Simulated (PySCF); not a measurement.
Gas-phase reaction: 3 CH₃SiH₂ + CH₃C(CH₃)₂CH₃ → 3 H₂CSiH₂ + 5 CH₃

Energies from PySCF (xtb for GFN2), thermal terms from the rigid-rotor harmonic-oscillator model, ideal gas at 1 bar. † marks an energy on the PBE0/def2-TZVP geometry and frequencies; other levels use their own. MP2 freezes the core. 6-31G* has spherical d functions here. Open shells (unrestricted): CH₃SiH₂ (multiplicity 2), CH₃ (multiplicity 2); the rest are closed-shell singlets. GFN2 has no spin-polarisation term. B3LYP is the form with VWN-RPA correlation. CH₃SiH₂, H₂CSiH₂: computed as isolated molecules; such fragments, hydroxides, amides, oligomers or adducts are transient or little studied in the gas. MP2 isn't extrapolated to the basis-set limit.

```json
[
 {"level": "B3LYP/def2-TZVP†", "ΔH°(298 K), kJ": "966"},
 {"level": "GFN2-xTB", "ΔH°(298 K), kJ": "___"},
 {"level": "HF/6-31G*", "ΔH°(298 K), kJ": "901"},
 {"level": "HF/def2-TZVP†", "ΔH°(298 K), kJ": "___"},
 {"level": "M06-2X/def2-TZVP†", "ΔH°(298 K), kJ": "1098"},
 {"level": "MP2/def2-SVP†", "ΔH°(298 K), kJ": "___"},
 {"level": "MP2/def2-TZVPP†", "ΔH°(298 K), kJ": "1099"},
 {"level": "PBE/def2-SVP", "ΔH°(298 K), kJ": "1117"},
 {"level": "PBE0/def2-SVP†", "ΔH°(298 K), kJ": "___"},
 {"level": "r2SCAN/def2-TZVP†", "ΔH°(298 K), kJ": "1014"},
 {"level": "ωB97M-V/def2-TZVP†", "ΔH°(298 K), kJ": "1066"}
]
```

Task: What belongs in the gaps?

Result: 
- GFN2-xTB, ΔH°(298 K), kJ: 1343
- HF/def2-TZVP†, ΔH°(298 K), kJ: 842
- MP2/def2-SVP†, ΔH°(298 K), kJ: 1130
- PBE0/def2-SVP†, ΔH°(298 K), kJ: 1138
